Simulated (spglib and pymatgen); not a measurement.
Space group P-62m (No. 189); a = b = 7.6389 Å, c = 3.9328 Å, α = β = 90.00°, γ = 120.00°

```csv
atom,site,symmetry,x,y,z
Er,3f,m2m,0.0000,0.5943,0.0000
Cd,3g,m2m,0.7400,0.7400,0.5000
Au,2d,-6..,0.3333,0.6667,0.5000
Au,1a,-62m,0.0000,0.0000,0.0000
```

Question: Describe the stacking of atomic layers parallel to (100) and the surface mesh of an ideal cut.

Answer: Surface mesh 3.933 Å × 7.639 Å, angle 90.0°, area 30.04 Å². The stacking repeats (up to a lateral shift) every 6.615 Å. Layers (atoms within 0.1 Å grouped), per mesh:

| layer | height (Å) | atoms | gap to next (Å) |
|---|---|---|---|
| 1 | 0.00 | Cd | 0.48 |
| 2 | 0.48 | Au | 0.48 |
| 3 | 0.96 | Er | 1.25 |
| 4 | 2.21 | Er | 0.48 |
| 5 | 2.69 | Au | 0.48 |
| 6 | 3.18 | Cd | 1.72 |
| 7 | 4.90 | Cd Au Er | 1.72 |

Structure: Materials Project mp-1206166, relaxed with DFT. Analysis: spglib and pymatgen, 0.01 Å.
